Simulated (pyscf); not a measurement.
Single points on ωB97X-D3(BJ)/def2-SVP structures (PySCF, gas phase).

**Question.** For the elementary gas-phase step H₃C–O–SiH₃ (SMILES CO[SiH3]) + HO–SiH₃ (SMILES O[SiH3]) → H₃Si–O–SiH₃ (SMILES [SiH3]O[SiH3]) + H₃C–OH (SMILES CO) (singlet surface; O–Si, H–O broken, O–Si, H–O formed), what barrier and reaction energy does M06-2X/def2-TZVP give, measured from the separated reactants?

**Answer.** ΔE‡ = 0.83 eV, ΔE = -0.17 eV. ωB97M-D3(BJ)/def2-TZVP gives 0.85 eV and -0.16 eV. Zero-point energy shifts the barrier by -0.01 eV. It is a four-centre exchange, with an imaginary mode of 834i cm⁻¹. On the reactant side the descent ends in a complex (not fully relaxed), 0.29 eV under the separated species and 1.12 eV under the saddle at ωB97X-D3(BJ)/def2-TZVP. On the product side the descent ends in a complex (not fully relaxed), 0.20 eV under the separated species and 1.21 eV under the saddle at ωB97X-D3(BJ)/def2-TZVP. H₃C–O–SiH₃ lies 1.03 eV over its isomer H₃C–SiH₂–OH (electronic energy, ωB97M-D3(BJ)/def2-TZVP). This is the saddle that the search found; another between the same sides may lie lower.
